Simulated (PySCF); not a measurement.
BClH4O2SSi, SMILES OB(O)S[SiH2]Cl. The structure is a stationary point at PBE-D3(BJ)/def2-SVP. This is a generated structure with no PubChem entry under its InChIKey; it may be hypothetical. The values are those of a single conformer.

Computed equilibrium geometry at PBE-D3(BJ)/def2-SVP (PySCF confirms it by a frequency run) as Cartesian coordinates in Å (one conformer of several):
```xyz
10

Si     1.2693    -0.6837     0.3680
Cl     1.8656     0.1428    -1.4476
S     -0.2614     0.4813     1.3373
B     -1.6747     0.1650     0.1825
O     -2.8710     0.8116     0.3419
O     -1.5069    -0.7266    -0.8376
H      0.8335    -2.0928     0.1246
H      2.4351    -0.6241     1.3071
H     -2.8739     1.4440     1.0811
H     -2.3029    -0.7893    -1.3975
```
Charge 0, spin multiplicity 1.
